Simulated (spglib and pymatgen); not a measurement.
Space group Pnnm (No. 58); a = 10.9189 Å, b = 11.8850 Å, c = 3.0314 Å, α = β = γ = 90.00°

```
atom  site  symmetry       x       y       z
----  ----  --------  ------  ------  ------
Na      4g       ..m  0.4580  0.2510  0.0000
Fe      4g       ..m  0.2057  0.1176  0.5000
Fe      4g       ..m  0.2202  0.3818  0.0000
Fe      2a     ..2/m  0.0000  0.0000  0.0000
Fe      2d     ..2/m  0.5000  0.0000  0.0000
O       4g       ..m  0.0892  0.1477  0.0000
O       4g       ..m  0.0423  0.3911  0.0000
O       4g       ..m  0.3141  0.0409  0.0000
O       4g       ..m  0.7635  0.2192  0.0000
O       4g       ..m  0.3833  0.4570  0.0000
```

Q: How many optical modes are there at Γ, of which symmetry, and which show in IR and Raman spectra?

A: Point group mmm, 36 atoms in the primitive cell, 108 modes. Γ = 16Ag + 16B1g + 8B2g + 8B3g + 10Au + 10B1u + 20B2u + 20B3u. Acoustic: B1u + B2u + B3u. IR active: 9B1u + 19B2u + 19B3u. Raman active: 16Ag + 16B1g + 8B2g + 8B3g. Silent: 10Au. (Labels as in phonopy's character tables, standard setting.)

Q: Which tensor components does the point group allow?

A: 
```
Quantity                                                                               Result
------------------------  -------------------------------------------------------------------
Point group                                                                               mmm
Centre of inversion                                                                       yes
Chiral (Sohncke) group                                                                     no
Spontaneous polarisation                                                            forbidden
Dielectric tensor                                       3 independent; non-zero ε11, ε22, ε33
Piezoelectric tensor                                                                 all zero
Elastic tensor            9 independent; non-zero C11, C12, C13, C22, C23, C33, C44, C55, C66
```

(Cartesian frame: a along x, b in the xy plane; Voigt indices.)

Structure: Materials Project mp-505170, relaxed with DFT. By spglib and pymatgen, symprec 0.01 Å.
